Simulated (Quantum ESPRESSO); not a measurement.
# VSb: which magnetic order is lowest, part 2 of 3

A self-consistent run ends on one state, which hangs on the start. Several orders of VSb are started in Quantum ESPRESSO and their energies compared.

Quantum ESPRESSO 7.5; PBE; plane waves with GBRV 1.5 PBE potentials, no spin-orbit coupling.

So far, absolute magnetization (μB): step 2 (run 1 (ferro ++)) 3.35.

### 3. Run 2, typed as antiferro q=(0,1/2,0) +−−+

This order needs a doubled cell of 8 atoms. The wavevector q is in fractions of the reciprocal vectors of the crystal's primitive cell, as the cells of these inputs are built from it; moments change sign between cells as cos(2π q·R).

pw.py reads:

```python
from ase import Atoms
from ase.calculators.espresso import Espresso, EspressoProfile

atoms = Atoms(['V', 'V', 'V', 'V', 'Sb', 'Sb', 'Sb', 'Sb'],
    cell=[[4.14005783, 0.0, 0.0],
         [-4.14005783, 7.1707905, 0.0],
         [0.0, 0.0, 5.590919]],
    scaled_positions=[[0.0, 0.0, 0.0],
         [0.0, 0.5, 0.0],
         [0.0, 0.0, 0.5],
         [0.0, 0.5, 0.5],
         [0.66666667, 0.16666666, 0.25],
         [0.66666667, 0.66666667, 0.25],
         [0.33333333, 0.33333334, 0.75],
         [0.33333333, 0.83333334, 0.75]],
    pbc=True,
    magmoms=[1.5, -1.5, -1.5, 1.5, 0.0, 0.0, 0.0, 0.0])
input_data = {
    'control': {'calculation': 'scf', 'prefix': 'pwscf', 'outdir': './tmp', 'disk_io': 'nowf'},
    'system': {'ecutwfc': 40.0, 'ecutrho': 280.0, 'nbnd': 70, 'occupations': 'smearing', 'smearing': 'fd', 'degauss': 0.00367493, 'nspin': 2},
    'electrons': {'conv_thr': 1.6e-08, 'electron_maxstep': 150, 'mixing_beta': 0.3},
}
atoms.calc = Espresso(
    profile=EspressoProfile(command='mpirun -n 4 pw.x -nk 4', pseudo_dir='pseudo'),
    pseudopotentials={'Sb': 'sb_pbe_v1.4.uspp.F.UPF', 'V': 'v_pbe_v1.4.uspp.F.UPF'},
    input_data=input_data,
    kpts=(8, 4, 8),
    koffset=(0, 0, 0))
atoms.get_potential_energy()
energy = atoms.calc.results['free_energy']
print(f'free energy: {energy:.6f} eV')
print('site moments (muB):', atoms.get_magnetic_moments().round(3))
```

On the command line:

```sh
OMP_NUM_THREADS=1 python3 pw.py > pw.log
```

The log of the run:

```text
[banner, memory and clock lines left out]
free energy: -17961.110672 eV
site moments (muB): [ 1.705 -1.705 -1.705  1.705  0.     0.     0.     0.   ]

--- espresso.pwo ---
Program PWSCF v.7.5 starts

Warning: card &CELL ignored
Warning: card &FCP ignored
Warning: card &RISM ignored

     Message from routine setup:
     using ibrav=0 with symmetry is DISCOURAGED, use correct ibrav instead

     bravais-lattice index     =            0
     lattice parameter (alat)  =       7.8236  a.u.
     unit-cell volume          =    1120.0908 (a.u.)^3
     number of atoms/cell      =            8
     number of atomic types    =            3
     number of electrons       =       112.00
     number of Kohn-Sham states=           70
     kinetic-energy cutoff     =      40.0000  Ry
     charge density cutoff     =     280.0000  Ry
     scf convergence threshold =      1.6E-08
     mixing beta               =       0.3000
     number of iterations used =            8  plain     mixing
     Exchange-correlation=  SLA  PW   PBX  PBC
                           (   1   4   3   4   0   0   0)

     celldm(1)=   7.823575  celldm(2)=   0.000000  celldm(3)=   0.000000
     celldm(4)=   0.000000  celldm(5)=   0.000000  celldm(6)=   0.000000

     crystal axes: (cart. coord. in units of alat)
               a(1) = (   1.000000   0.000000   0.000000 )
               a(2) = (  -1.000000   1.732051   0.000000 )
               a(3) = (   0.000000   0.000000   1.350445 )

     reciprocal axes: (cart. coord. in units 2 pi/alat)
               b(1) = (  1.000000  0.577350 -0.000000 )
               b(2) = (  0.000000  0.577350  0.000000 )
               b(3) = (  0.000000 -0.000000  0.740497 )

     PseudoPot. # 1 for V  read from file:
     v_pbe_v1.4.uspp.F.UPF
     Pseudo is Ultrasoft + core correction, Zval = 13.0

     PseudoPot. # 2 for V  read from file:
     v_pbe_v1.4.uspp.F.UPF
     Pseudo is Ultrasoft + core correction, Zval = 13.0

     PseudoPot. # 3 for Sb read from file:
     sb_pbe_v1.4.uspp.F.UPF
     Pseudo is Ultrasoft + core correction, Zval = 15.0

     atomic species   valence    mass     pseudopotential
     V                13.00    50.94150     V ( 1.00)
     V1               13.00    50.94150     V ( 1.00)
     Sb               15.00   121.76000     Sb( 1.00)

     Starting magnetic structure
     atomic species   magnetization
     V               0.115
     V1             -0.115
     Sb              0.000

      8 Sym. Ops., with inversion, found ( 4 have fractional translation)

   Cartesian axes

     site n.     atom                  positions (alat units)
         1        V      tau(   1) = (   0.0000000   0.0000000   0.0000000  )
         2        V1     tau(   2) = (  -0.5000000   0.8660254   0.0000000  )
         3        V1     tau(   3) = (   0.0000000   0.0000000   0.6752223  )
         4        V      tau(   4) = (  -0.5000000   0.8660254   0.6752223  )
         5        Sb     tau(   5) = (   0.5000000   0.2886751   0.3376112  )
         6        Sb     tau(   6) = (   0.0000000   1.1547005   0.3376112  )
         7        Sb     tau(   7) = (  -0.0000000   0.5773503   1.0128335  )
         8        Sb     tau(   8) = (  -0.5000000   1.4433757   1.0128335  )

     number of k points=    65  Fermi-Dirac smearing, width (Ry)=  0.0037
                       cart. coord. in units 2pi/alat
        k(    1) = (   0.0000000   0.0000000   0.0000000), wk =   0.0039062
        k(    2) = (   0.0000000   0.0000000   0.0925621), wk =   0.0078125
        k(    3) = (   0.0000000   0.0000000   0.1851242), wk =   0.0078125
        k(    4) = (   0.0000000   0.0000000   0.2776863), wk =   0.0078125
        k(    5) = (   0.0000000   0.0000000  -0.3702484), wk =   0.0039062
        [... 60 further k-points ...]

     Dense  grid:    88537 G-vectors     FFT dimensions: (  45,  90,  60)

     Smooth grid:    38347 G-vectors     FFT dimensions: (  32,  64,  48)

     Check: negative core charge=   -0.000004
     Generating pointlists ...
     new r_m :   0.2759 (alat units)  2.1584 (a.u.) for type    1
     new r_m :   0.2759 (alat units)  2.1584 (a.u.) for type    2
     new r_m :   0.2759 (alat units)  2.1584 (a.u.) for type    3

     Initial potential from superposition of free atoms

     starting charge     107.9950, renormalised to     112.0000

     negative rho (up, down):  2.122E-03 2.122E-03
     Starting wfcs are   76 randomized atomic wfcs

     Self-consistent Calculation

     iteration #  1     ecut=    40.00 Ry     beta= 0.30
     Davidson diagonalization with overlap
     ethr =  1.00E-02,  avg # of iterations =  3.5

     negative rho (up, down):  2.458E-03 2.458E-03

     total energy              =   -1319.64380043 Ry
     estimated scf accuracy    <       3.92963666 Ry

     total magnetization       =     0.01 Bohr mag/cell
     absolute magnetization    =     4.16 Bohr mag/cell

     iteration #  2     ecut=    40.00 Ry     beta= 0.30
     Davidson diagonalization with overlap
     ethr =  3.51E-03,  avg # of iterations =  2.9

     negative rho (up, down):  2.337E-03 2.336E-03

     total energy              =   -1320.02623999 Ry
     estimated scf accuracy    <       0.81632124 Ry

     total magnetization       =    -0.01 Bohr mag/cell
     absolute magnetization    =     7.10 Bohr mag/cell

     [... further iterations left out ...]

     iteration # 14     ecut=    40.00 Ry     beta= 0.30
     Davidson diagonalization with overlap
     ethr =  3.93E-10,  avg # of iterations =  3.9

     negative rho (up, down):  2.188E-03 2.188E-03

     total energy              =   -1320.11740088 Ry
     estimated scf accuracy    <       0.00000003 Ry

     total magnetization       =    -0.00 Bohr mag/cell
     absolute magnetization    =     8.19 Bohr mag/cell

     iteration # 15     ecut=    40.00 Ry     beta= 0.30
     Davidson diagonalization with overlap
     ethr =  2.37E-11,  avg # of iterations =  2.6

     negative rho (up, down):  2.188E-03 2.188E-03

     Magnetic moment per site  (integrated on atomic sphere of radius R)
     atom   1 (R=0.276)  charge= 11.5104  magn=  1.7049
     atom   2 (R=0.276)  charge= 11.5105  magn= -1.7049
     atom   3 (R=0.276)  charge= 11.5105  magn= -1.7049
     atom   4 (R=0.276)  charge= 11.5104  magn=  1.7049
     atom   5 (R=0.276)  charge= 12.4813  magn=  0.0000
     atom   6 (R=0.276)  charge= 12.4813  magn=  0.0000
     atom   7 (R=0.276)  charge= 12.4813  magn=  0.0000
     atom   8 (R=0.276)  charge= 12.4813  magn=  0.0000

     End of self-consistent calculation

     Number of k-points >= 100: set verbosity='high' to print the bands.

     the Fermi energy is    12.8910 ev

!    total energy              =   -1320.11740091 Ry
     estimated scf accuracy    <          8.2E-09 Ry
     smearing contrib. (-TS)   =      -0.00433454 Ry
     internal energy E=F+TS    =   -1320.11306638 Ry

     The total energy is F=E-TS. E is the sum of the following terms:
     one-electron contribution =    -540.63691220 Ry
     hartree contribution      =     328.07293759 Ry
     xc contribution           =    -255.35539117 Ry
     ewald contribution        =    -852.19370060 Ry

     total magnetization       =    -0.00 Bohr mag/cell
     absolute magnetization    =     8.19 Bohr mag/cell

     convergence has been achieved in  15 iterations
```

The job ended after 3.3 min (4 MPI ranks of Intel Xeon 6975P-C (Granite Rapids), shared host; peak memory 1.5 GiB).

Spin moment in the atom's sphere by atom:

| atom | spin moment in the atom's sphere (μB) |
| --- | --- |
| V1 | 1.70 |
| V2 | -1.70 |
| V3 | -1.70 |
| V4 | 1.70 |
| Sb5 | 0.00 |
| Sb6 | 0.00 |
| Sb7 | 0.00 |
| Sb8 | 0.00 |

Read from the output:

- smearing term TS: 0.05897 eV
- magnetization: 0 μB
- absolute magnetization: 8.186 μB
- final state: antiferromagnetic

### 4. Run 3 (antiferro q=(0,1/2,0) +−+−)

The cell is doubled to 8 atoms to hold this order.

Changes to pw.py since step 3:

```diff
@@ -16,3 +16,3 @@
     pbc=True,
-    magmoms=[1.5, -1.5, -1.5, 1.5, 0.0, 0.0, 0.0, 0.0])
+    magmoms=[1.5, -1.5, 1.5, -1.5, 0.0, 0.0, 0.0, 0.0])
 input_data = {
```

On the command line:

```sh
OMP_NUM_THREADS=1 python3 pw.py > pw.log
```

The log of the run:

```text
     [... lines left out ...]
free energy: -17960.725860 eV
site moments (muB): [ 1.252 -1.252  1.252 -1.252 -0.016  0.016  0.016 -0.016]
--- espresso.pwo ---
Program PWSCF v.7.5 starts
     [... lines left out ...]
     number of atoms/cell      =            8
     [... lines left out ...]
     number of electrons       =       112.00
     number of Kohn-Sham states=           70
     kinetic-energy cutoff     =      40.0000  Ry
     charge density cutoff     =     280.0000  Ry
     scf convergence threshold =      1.6E-08
     [... lines left out ...]
      8 Sym. Ops., with inversion, found ( 4 have fractional translation)
     [... lines left out ...]
     number of k points=    65  Fermi-Dirac smearing, width (Ry)=  0.0037
     [... lines left out ...]
     iteration # 18     ecut=    40.00 Ry     beta= 0.30
     [... lines left out ...]
     Magnetic moment per site  (integrated on atomic sphere of radius R)
     atom   1 (R=0.276)  charge= 11.4998  magn=  1.2519
     atom   2 (R=0.276)  charge= 11.4997  magn= -1.2516
     atom   3 (R=0.276)  charge= 11.4998  magn=  1.2519
     atom   4 (R=0.276)  charge= 11.4997  magn= -1.2516
     atom   5 (R=0.276)  charge= 12.4830  magn= -0.0160
     atom   6 (R=0.276)  charge= 12.4830  magn=  0.0160
     atom   7 (R=0.276)  charge= 12.4830  magn=  0.0160
     atom   8 (R=0.276)  charge= 12.4830  magn= -0.0160
     [... lines left out ...]
     the Fermi energy is    12.9688 ev
!    total energy              =   -1320.08911776 Ry
     estimated scf accuracy    <          7.8E-10 Ry
     smearing contrib. (-TS)   =      -0.00604887 Ry
     [... lines left out ...]
     total magnetization       =     0.00 Bohr mag/cell
     absolute magnetization    =     6.07 Bohr mag/cell
     convergence has been achieved in  18 iterations
```

It took 4.1 min on 4 MPI ranks; peak memory 1.5 GiB.

Spin moment in the atom's sphere by atom:

| atom | spin moment in the atom's sphere (μB) |
| --- | --- |
| V1 | 1.25 |
| V2 | -1.25 |
| V3 | 1.25 |
| V4 | -1.25 |
| Sb5 | -0.02 |
| Sb6 | 0.02 |
| Sb7 | 0.02 |
| Sb8 | -0.02 |

Numbers from this step:

```
smearing term TS       : 0.08230 eV
magnetization          : 0 μB
absolute magnetization : 6.07 μB
final state            : antiferromagnetic
```

### 5. Run 4 (antiferro +−)

pw.py reads:

```python
from ase import Atoms
from ase.calculators.espresso import Espresso, EspressoProfile

atoms = Atoms(['V', 'V', 'Sb', 'Sb'],
    cell=[[4.14005783, 0.0, 0.0],
         [-2.07002891, 3.58539525, 0.0],
         [0.0, 0.0, 5.590919]],
    scaled_positions=[[0.0, 0.0, 0.0],
         [0.0, 0.0, 0.5],
         [0.66666667, 0.33333333, 0.25],
         [0.33333333, 0.66666667, 0.75]],
    pbc=True,
    magmoms=[1.5, -1.5, 0.0, 0.0])
input_data = {
    'control': {'calculation': 'scf', 'prefix': 'pwscf', 'outdir': './tmp', 'disk_io': 'nowf'},
    'system': {'ecutwfc': 40.0, 'ecutrho': 280.0, 'nbnd': 37, 'occupations': 'smearing', 'smearing': 'fd', 'degauss': 0.00367493, 'nspin': 2},
    'electrons': {'conv_thr': 8e-09, 'electron_maxstep': 150, 'mixing_beta': 0.3},
}
atoms.calc = Espresso(
    profile=EspressoProfile(command='mpirun -n 4 pw.x -nk 4', pseudo_dir='pseudo'),
    pseudopotentials={'Sb': 'sb_pbe_v1.4.uspp.F.UPF', 'V': 'v_pbe_v1.4.uspp.F.UPF'},
    input_data=input_data,
    kpts=(8, 8, 8),
    koffset=(0, 0, 0))
atoms.get_potential_energy()
energy = atoms.calc.results['free_energy']
print(f'free energy: {energy:.6f} eV')
print('site moments (muB):', atoms.get_magnetic_moments().round(3))
```

On the command line:

```sh
OMP_NUM_THREADS=1 python3 pw.py > pw.log
```

The log of the run:

```text
     [... lines left out ...]
free energy: -8980.461100 eV
site moments (muB): [ 1.636 -1.636 -0.    -0.   ]
--- espresso.pwo ---
Program PWSCF v.7.5 starts
     [... lines left out ...]
     number of atoms/cell      =            4
     [... lines left out ...]
     number of electrons       =        56.00
     number of Kohn-Sham states=           37
     kinetic-energy cutoff     =      40.0000  Ry
     charge density cutoff     =     280.0000  Ry
     scf convergence threshold =      8.0E-09
     [... lines left out ...]
     12 Sym. Ops., with inversion, found
     [... lines left out ...]
     number of k points=    65  Fermi-Dirac smearing, width (Ry)=  0.0037
     [... lines left out ...]
     iteration # 16     ecut=    40.00 Ry     beta= 0.30
     [... lines left out ...]
     Magnetic moment per site  (integrated on atomic sphere of radius R)
     atom   1 (R=0.276)  charge= 11.5100  magn=  1.6360
     atom   2 (R=0.276)  charge= 11.5100  magn= -1.6360
     atom   3 (R=0.276)  charge= 12.4831  magn= -0.0000
     atom   4 (R=0.276)  charge= 12.4831  magn= -0.0000
     [... lines left out ...]
     the Fermi energy is    12.7879 ev
!    total energy              =    -660.05177425 Ry
     estimated scf accuracy    <          2.0E-09 Ry
     smearing contrib. (-TS)   =      -0.00467057 Ry
     [... lines left out ...]
     total magnetization       =     0.00 Bohr mag/cell
     absolute magnetization    =     3.86 Bohr mag/cell
     convergence has been achieved in  16 iterations
```

The job ended after 43 s (4 MPI ranks; peak memory 0.72 GiB; 2.9 min of CPU time).

Read from the output:

```
smearing term TS       : 0.06355 eV
magnetization          : 0 μB
absolute magnetization : 3.865 μB
final state            : antiferromagnetic
largest moment         : 1.636 μB
```

### 6. Run 5 (no spin polarisation)

Changes to pw.py since step 5:

```diff
@@ -11,7 +11,6 @@
          [0.33333333, 0.66666667, 0.75]],
-    pbc=True,
-    magmoms=[1.5, -1.5, 0.0, 0.0])
+    pbc=True)
 input_data = {
     'control': {'calculation': 'scf', 'prefix': 'pwscf', 'outdir': './tmp', 'disk_io': 'nowf'},
-    'system': {'ecutwfc': 40.0, 'ecutrho': 280.0, 'nbnd': 37, 'occupations': 'smearing', 'smearing': 'fd', 'degauss': 0.00367493, 'nspin': 2},
+    'system': {'ecutwfc': 40.0, 'ecutrho': 280.0, 'nbnd': 37, 'occupations': 'smearing', 'smearing': 'fd', 'degauss': 0.00367493},
     'electrons': {'conv_thr': 8e-09, 'electron_maxstep': 150, 'mixing_beta': 0.3},
@@ -27,2 +26 @@
 print(f'free energy: {energy:.6f} eV')
-print('site moments (muB):', atoms.get_magnetic_moments().round(3))
```

On the command line:

```sh
OMP_NUM_THREADS=1 python3 pw.py > pw.log
```

The log of the run:

```text
     [... lines left out ...]
free energy: -8980.132160 eV
--- espresso.pwo ---
Program PWSCF v.7.5 starts
     [... lines left out ...]
     number of atoms/cell      =            4
     [... lines left out ...]
     number of electrons       =        56.00
     number of Kohn-Sham states=           37
     kinetic-energy cutoff     =      40.0000  Ry
     charge density cutoff     =     280.0000  Ry
     scf convergence threshold =      8.0E-09
     [... lines left out ...]
     24 Sym. Ops., with inversion, found (12 have fractional translation)
     [... lines left out ...]
     number of k points=    50  Fermi-Dirac smearing, width (Ry)=  0.0037
     [... lines left out ...]
     iteration # 11     ecut=    40.00 Ry     beta= 0.30
     [... lines left out ...]
     the Fermi energy is    13.0090 ev
!    total energy              =    -660.02759760 Ry
     estimated scf accuracy    <          3.7E-09 Ry
     smearing contrib. (-TS)   =      -0.00637389 Ry
     [... lines left out ...]
     convergence has been achieved in  11 iterations
```

Wall time 14 s (4 MPI ranks); peak memory 0.56 GiB.

This step gave:

- smearing term TS: 0.08672 eV
- final state: non-magnetic (no spin polarisation)

(Part 2 of 3 ends here.)

[Logs and program files are shortened in this print: banners, set-up blocks, solver, clock and traceback lines can be left out without a mark of their own.]

[Logs are printed without paths, hosts, clocks, repeated set-up lines and the standing remarks that a program may print on its own settings, such as how far it seeks lower states.]

[Hosts, paths, dates, database ids (printed as entryN), source tags and the programs' standing remarks are cut or masked in the printed files.]

[Where a cell is said to come from a database of computed structures, the database is the Materials Project.]
